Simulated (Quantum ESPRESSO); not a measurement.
Refining one setting for BeSe (F-43m, 2 atoms in the cell)

```yaml
crystal:
  lattice:
    - [0.00000, 2.54883, 2.54883]
    - [2.54883, 0.00000, 2.54883]
    - [2.54883, 2.54883, 0.00000]
  atoms:
    - { symbol: Be, position: [0.00000, 0.00000, 0.00000] }
    - { symbol: Se, position: [0.25000, 0.25000, 0.25000] }
```

Computed with PBE, PSlibrary ultrasoft (PBE) pseudopotentials (plane waves; Quantum ESPRESSO).

The starting cell comes from a database of computed structures (which also holds hypothetical and non-ambient phases and stackings), without a prior relaxation at this level. Its lattice was rescaled by a random factor within 2.5 % of one. In the base run, with a pressure of about 4 GPa the cell is away from its equilibrium volume at this level. Another mesh or the band path of this cell gives a smaller gap, so this value is not converged in the mesh.

Held fixed: ecutwfc = 40 Ry; ecutrho = 240 Ry; occupations = smearing; smearing = gauss; degauss = 0.000734986 Ry; potentials = {Be: Be.pbe-n-rrkjus_psl.1.0.0.UPF, Se: Se.pbe-n-rrkjus_psl.1.0.0.UPF}; conv_thr = 1e-10 Ry.

ΔF is the free energy per atom less that of the last row (automatic 27 27 27 0 0 0).

| K_POINTS | ΔF (meV/atom) | pressure (GPa) | gap on the mesh (eV) | k-points | plane waves |
|---|---|---|---|---|---|
| automatic 1 1 1 0 0 0 | 7873.5 | 81.68 | – | 1 | 941 |
| automatic 2 2 2 0 0 0 | 861.8 | 14.41 | 2.406 | 3 | 982 |
| automatic 3 3 3 0 0 0 | 151.6 | 6.11 | 3.149 | 4 | 962 |
| automatic 4 4 4 0 0 0 | 34.0 | 4.51 | 2.544 | 8 | 982 |
| automatic 5 5 5 0 0 0 | 8.6 | 4.11 | 2.807 | 10 | 966 |
| automatic 6 6 6 0 0 0 | 2.3 | 4.00 | 2.556 | 16 | 982 |
| automatic 8 8 8 0 0 0 | 0.20 | 3.95 | 2.557 | 29 | 982 |
| automatic 9 9 9 0 0 0 | 0.06 | 3.95 | 2.639 | 35 | 966 |
| automatic 11 11 11 0 0 0 | 0.01 | 3.95 | 2.612 | 56 | 969 |
| automatic 12 12 12 0 0 0 | 0.00 | 3.95 | 2.557 | 72 | 982 |
| automatic 15 15 15 0 0 0 | 0.00 | 3.95 | 2.587 | 120 | 969 |
| automatic 18 18 18 0 0 0 | 0.00 | 3.95 | 2.557 | 195 | 982 |
| automatic 22 22 22 0 0 0 | 0.00 | 3.95 | 2.557 | 328 | 982 |
| automatic 27 27 27 0 0 0 | 0.00 | 3.95 | 2.567 | 560 | 967 |

Energy within 1 meV/atom of the last row: from K_POINTS = automatic 8 8 8 0 0 0 on; the one before it is off by 2.3 meV/atom.

Gap on the mesh within 0.05 eV of the last row: from K_POINTS = automatic 11 11 11 0 0 0 on; the one before it is off by 0.072 eV.

Gaps are taken between levels on the mesh.
